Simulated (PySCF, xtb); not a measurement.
AlF, SMILES [F][Al] (connectivity only; charge and spin as stated), neutral, multiplicity 1.

Harmonic wavenumbers (cm⁻¹) from GFN2-xTB run with xtb at its own minimum, in rising order: 766.

Question: What does PBE-D3(BJ)/def2-TZVPD run with PySCF give at its own minimum? (An estimate is asked for; the answer gives what the named calculation found.)

Answer: 742. Paired by order, the mean absolute difference is 24 cm⁻¹ and the zero-point energies are 1.1 and 1.1 kcal/mol.
